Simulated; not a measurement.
The gradient vanishes at this geometry of [Ga(Me)2(NH2)]+.

```xyz
12

Ga     0.0318    -0.0102     0.0228
C     -1.4706    -1.3140     0.0394
H     -1.0745    -2.2787    -0.3039
H     -2.2480    -0.9307    -0.6302
H     -1.8265    -1.3936     1.0750
C      0.2494     1.7118    -0.9486
H      1.1388     1.6210    -1.5860
H      0.3965     2.4986    -0.1970
H     -0.6593     1.8759    -1.5378
N      1.5163    -0.4934     1.1282
H      1.6253    -0.2349     2.1146
H      2.3206    -1.0518     0.8234
```
Charge +1, spin multiplicity 2.

Problem. Is this stationary point a minimum or a saddle point for PBE/def2-TZVP, unrestricted as run? Give the evidence from the Hessian.

Solution. Minimum. Vibrational wavenumbers (cm⁻¹): 40, 47, 89, 104, 140, 184, 466, 472, 488, 576, 590, 651 (the lowest ones). At this point <S²> = 0.75.
